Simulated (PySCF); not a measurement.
Gas-phase reaction: GaH₂Cl + 2 GaCl → 2 GaH + GaCl₃

Method: PySCF energies (xtb for GFN2) plus ideal-gas RRHO corrections (1 bar). † marks an energy on the PBE0/def2-TZVP geometry and frequencies; other levels use their own. MP2 and CCSD(T) freeze the core. 6-31G* has spherical d functions here. All species are closed-shell singlets. B3LYP is the form with VWN-RPA correlation. Ga: all electrons, no relativistic terms. GaH₂Cl, GaH: computed as isolated molecules; such fragments, hydroxides, amides, oligomers or adducts are transient or little studied in the gas. MP2 isn't extrapolated to the basis-set limit. CCSD(T) isn't extrapolated to the basis-set limit.

| level | ΔH°(298 K), kJ |
|---|---|
| B3LYP/6-31G* | 208 |
| CCSD(T)/def2-SVP† | … |
| GFN2-xTB | … |
| M06-2X/def2-TZVP† | … |
| MP2/def2-TZVPP† | 188 |
| r2SCAN/def2-TZVP† | 200 |
| ωB97X-V/def2-TZVP† | 187 |

Some entries are withheld; supply them.


- CCSD(T)/def2-SVP†, ΔH°(298 K), kJ: 164
- GFN2-xTB, ΔH°(298 K), kJ: 177
- M06-2X/def2-TZVP†, ΔH°(298 K), kJ: 180
